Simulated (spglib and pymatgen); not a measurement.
Simulated powder pattern, Fe Kα, λ = 1.93735 Å (kinematic, ideal powder, no thermal factors, no anomalous dispersion; the 14 strongest lines at most, above 1 %, up to 2θ = 90°):

| 2θ (°) | I/Imax (%) |
|---|---|
| 19.47 | 14 |
| 19.68 | 24 |
| 27.82 | 77 |
| 27.97 | 45 |
| 34.30 | 48 |
| 39.52 | 56 |
| 39.97 | 100 |
| 49.11 | 21 |
| 49.39 | 43 |
| 57.47 | 71 |
| 57.80 | 32 |
| 65.41 | 13 |
| 72.29 | 34 |
| 79.20 | 15 |

Q: Which structure gives this pattern?
A. CsSrBr3, Pnma (No. 62), a = 8.5067 Å, b = 11.7924 Å, c = 8.2123 Å, α = β = γ = 90.00°
B. CsDyBr3, P4/mbm (No. 127), a = b = 8.0174 Å, c = 5.7298 Å, α = β = γ = 90.00°
C. CsPbBr3, Pnma (No. 62), a = 8.4538 Å, b = 11.8789 Å, c = 8.1011 Å, α = β = γ = 90.00°
D. CsPbBr3, Pnma (No. 62), a = 9.8455 Å, b = 4.6091 Å, c = 16.9508 Å, α = β = γ = 90.00°

A: B, CsDyBr3, P4/mbm (No. 127), a = b = 8.0174 Å, c = 5.7298 Å, α = β = γ = 90.00°

Other candidates: CsPbBr3, DFT-relaxed, Materials Project mp-567681; CsSrBr3, DFT-relaxed, Materials Project mp-1213104; CsPbBr3, DFT-relaxed, Materials Project mp-567629.

The structure is the DFT-relaxed one (GGA, GGA+U or r2SCAN) of Materials Project entry mp-1079040. By spglib and pymatgen, symprec 0.01 Å.
